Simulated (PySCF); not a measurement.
Gas-phase reaction: F2 + 2 C2H3 (vinyl) → 2 CHF + C2H4

Computed with PySCF and rigid-rotor harmonic-oscillator thermochemistry at 1 bar. † marks an energy on the PBE0/def2-TZVP geometry and frequencies. Open shells (unrestricted): C2H3 (vinyl) (multiplicity 2); the rest are closed-shell singlets. CHF: computed as isolated molecules; such fragments, hydroxides, amides, oligomers or adducts are transient or little studied in the gas. The harmonic model lacks anharmonicity and excited electronic states, which grow with temperature; levels with a mode under 35 cm⁻¹ are left out.

```
level               ΔE electronic, kJ  ΔH°(298 K), kJ  ΔS°(298 K), J/K  ΔG°(1600 K), kJ
------------------  -----------------  --------------  ---------------  ---------------
BLYP/def2-TZVP†                  -216            -215               -4             -198
M06-2X/def2-TZVP†                -261            -260               -4             -243
PBE/def2-TZVP†                   -196            -195               -4             -178
LDA/def2-TZVP†                   -212            -211               -4             -194
ωB97M-V/def2-TZVP†               -266            -265               -4             -248
```
ΔH° is lowest at ωB97M-V/def2-TZVP† and highest at PBE/def2-TZVP†. No reference value is set beside these.
